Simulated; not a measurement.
PBE against PBE0 for Zn(Et)(SH). Each level is taken at its own relaxed geometries (where no basis is named, def2-TZVP; DFT functionals carry a dispersion term only where D3 is named).

The structure compared is the lowest at PBE0 among those that both levels reach and that pass the checks made (modes over 15 cm⁻¹, clear bonding, no singlet with degenerate open orbitals and, where defined, T1 under 0.022 for singlets or 0.03 for open shells and <S²> within 0.1 of the pure value). Its geometry at PBE:

```xyz
10

Zn    -0.1401     0.9908     1.0079
C      0.4457    -0.6969     0.2111
C      0.3011    -0.7968    -1.3138
H     -0.1251    -1.4976     0.7090
H      1.4958    -0.8421     0.5129
H      0.8861    -0.0255    -1.8359
H     -0.7437    -0.6834    -1.6382
H      0.6506    -1.7743    -1.6856
S     -0.7588     2.8932     1.8979
H     -2.0116     2.4324     2.1350
```
Charge 0, spin multiplicity 1.

| quantity | PBE | r2SCAN | B3LYP (VWN5) | PBE0 |
|---|---|---|---|---|
| mean C–C bond of the singlet (Å) | 1.535 | 1.532 | 1.535 | [?] |
| mean C–H bond of the singlet (Å) | 1.101 | 1.095 | 1.094 | [?] |
| mean C–Zn bond of the singlet (Å) | 1.956 | 1.939 | 1.967 | [?] |
| mean S–H bond of the singlet (Å) | 1.356 | 1.346 | 1.346 | [?] |
| mean S–Zn bond of the singlet (Å) | 2.189 | 2.171 | 2.201 | [?] |
| highest mode of the singlet (cm⁻¹) | 3035 | 3096 | 3083 | [?] |
| harmonic zero-point energy of the singlet (kcal/mol) | 44.68 | 45.76 | 45.73 | [?] |

### Question
Estimate the withheld PBE0 values from the levels shown.

### Answer

- mean C–C bond of the singlet (Å), PBE0: 1.527
- mean C–H bond of the singlet (Å), PBE0: 1.094
- mean C–Zn bond of the singlet (Å), PBE0: 1.950
- mean S–H bond of the singlet (Å), PBE0: 1.345
- mean S–Zn bond of the singlet (Å), PBE0: 2.181
- highest mode of the singlet (cm⁻¹), PBE0: 3115
- harmonic zero-point energy of the singlet (kcal/mol), PBE0: 45.99

PBE − PBE0: mean C–C bond of the singlet (Å) +0.008; mean C–H bond of the singlet (Å) +0.007; mean C–Zn bond of the singlet (Å) +0.006; mean S–H bond of the singlet (Å) +0.011; mean S–Zn bond of the singlet (Å) +0.008; highest mode of the singlet (cm⁻¹) -80; harmonic zero-point energy of the singlet (kcal/mol) -1.31.

Singlets are unrestricted at PBE, r2SCAN, B3LYP (VWN5), PBE0. Only some starts were tried; other isomers or loose complexes may lie lower. Multiplicity 3 is left out (loose pieces at PBE0). Multiplicity 5 is left out (unconverged or unlike at the two levels, or too high above the lowest end found). Modes are matched by rank, not by symmetry. 

PBE0 is itself an approximate functional, so these are differences between two approximations. Differences are taken before rounding.
Like structures have the same bonds, angles within 12° and torsions within 30°; open shells and d-metal species must also agree within 0.045 Å and 12 % in the top mode, and such a diatomic may not be both longer by over 0.015 Å and stiffer by over 3 % at one level, to screen out the grossest mismatches of electronic state.
Bonds are judged by distance (1.2 times the sum of covalent radii, 1.32 for bridging hydrogen, 1.5 where pieces are held stiffly; atoms across a flat four-ring of two O, N, S or halogen bridges, and doubly bridged s-block atoms, are not joined).
